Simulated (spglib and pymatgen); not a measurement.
## K4(NiO2)3: a form to analyse

An unreduced description of a crystal follows.

```
K4(NiO2)3
1.0
   -3.51667    -8.76561    -6.97909
    0.04787    -8.95330    -2.93735
   -2.14022    -7.31625     1.71122
K Ni O
4 3 6
Direct
  0.51200   0.78909   0.75902
  0.81728   0.78909   0.24332
  0.48366   0.78909   0.30839
  0.84562   0.78909   0.69395
  0.20092   0.78909   0.29620
  0.16464   0.78909   0.00117
  0.12836   0.78909   0.70614
  0.89914   0.18933   0.70656
  0.36302   0.39233   0.69955
  0.29938   0.38885   0.10680
  0.43014   0.38885   0.29578
  0.02990   0.18933   0.89554
  0.96626   0.18585   0.30279
```

### Question
Find the space group, the conventional cell and the occupied Wyckoff positions.

### Answer
Monoclinic, point group 2/m, Pearson symbol mS26; the primitive cell holds 13 atoms. Sites, in one of the equivalent choices of origin:

Space group C2/m (No. 12); a = 8.917 Å, b = 6.066 Å, c = 7.813 Å, α = γ = 90.00°, β = 91.09°

| atom | site | symmetry | x | y | z |
|---|---|---|---|---|---|
| K | 4i | m | 0.3190 | 0.0000 | 0.6262 |
| K | 4i | m | 0.3474 | 0.0000 | 0.1052 |
| Ni | 2a | 2/m | 0.0000 | 0.0000 | 0.0000 |
| Ni | 4i | m | 0.0363 | 0.0000 | 0.3313 |
| O | 8j | 1 | 0.0654 | 0.2001 | 0.1599 |
| O | 4h | 2 | 0.5000 | 0.3016 | 0.5000 |

Structure: Materials Project mp-1104174, relaxed with DFT. (spglib and pymatgen; tolerance 0.01 Å.)
